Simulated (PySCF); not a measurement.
Ligands exchanged one at a time, Si F-Cl. Gas-phase values, no solvent. Strings in code marks are SMILES.

Computed with PBE-D3(BJ)/def2-TZVP // PBE0-D3(BJ)/def2-TZVP run with PySCF. Excitations are Tamm–Dancoff values on a coarser integration grid. The basis has no diffuse functions, so Rydberg states are missing or too high.

```tsv
species	dipole moment (D)	LUMO (eV)	T1 excitation (TDA) (eV)	S1–T1 gap (TDA) (eV)	S1 oscillator strength
0 of 4 F replaced by Cl (`F[Si](F)(F)F`)	___	-0.53	–	–	___
1 of 4 F replaced by Cl (`Cl[Si](F)(F)F`)	0.60	-0.66	7.98	___	0.018
2 of 4 F replaced by Cl (`F[Si](Cl)(Cl)F`)	0.64	-0.95	___	0.48	0.021
3 of 4 F replaced by Cl (`F[Si](Cl)(Cl)Cl`)	0.51	-1.29	6.69	___	0.000
4 of 4 F replaced by Cl (`Cl[Si](Cl)(Cl)Cl`)	0.00	-1.58	–	–	0.000
```

**Question.** Fill in the missing entries.

**Answer.** 
- 0 of 4 F replaced by Cl (`F[Si](F)(F)F`), dipole moment (D): 0.00
- 0 of 4 F replaced by Cl (`F[Si](F)(F)F`), S1 oscillator strength: 0.000
- 1 of 4 F replaced by Cl (`Cl[Si](F)(F)F`), S1–T1 gap (TDA) (eV): 0.47
- 2 of 4 F replaced by Cl (`F[Si](Cl)(Cl)F`), T1 excitation (TDA) (eV): 7.25
- 3 of 4 F replaced by Cl (`F[Si](Cl)(Cl)Cl`), S1–T1 gap (TDA) (eV): 0.38
